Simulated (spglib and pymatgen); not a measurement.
Simulated powder pattern, Co Kα, λ = 1.79026 Å (kinematic, ideal powder, no thermal factors, no anomalous dispersion; the 14 strongest lines at most, above 1 %, up to 2θ = 90°):

| 2θ (°) | I/Imax (%) |
|---|---|
| 17.46 | 27 |
| 19.04 | 30 |
| 19.93 | 30 |
| 20.07 | 29 |
| 28.89 | 76 |
| 29.07 | 37 |
| 31.09 | 62 |
| 32.75 | 51 |
| 33.05 | 100 |
| 51.10 | 30 |
| 51.42 | 60 |
| 56.17 | 31 |
| 56.57 | 31 |
| 56.77 | 30 |

**Question.** Pick the candidate that matches the pattern.
(A) SnBr4, P2₁/c (No. 14), a = 10.5907 Å, b = 7.1344 Å, c = 10.7219 Å, α = γ = 90.00°, β = 102.36°
(B) SnO, Pmn2₁ (No. 31), a = 3.3550 Å, b = 5.6741 Å, c = 4.2220 Å, α = β = γ = 90.00°
(C) GeBr4, P2₁/c (No. 14), a = 10.4263 Å, b = 6.8839 Å, c = 10.6255 Å, α = γ = 90.00°, β = 102.77°
(D) SnS, Fm-3m (No. 225), a = b = c = 5.8106 Å, α = β = γ = 90.00°

**Answer.** A, SnBr4, P2₁/c (No. 14), a = 10.5907 Å, b = 7.1344 Å, c = 10.7219 Å, α = γ = 90.00°, β = 102.36°

Other candidates: GeBr4, DFT-relaxed, Materials Project mp-567604; SnO, DFT-relaxed, Materials Project mp-545552; SnS, DFT-relaxed, Materials Project mp-1876.

Coordinates from mp-23216 of the Materials Project (computed, not measured). Worked out with spglib and pymatgen to 0.01 Å.
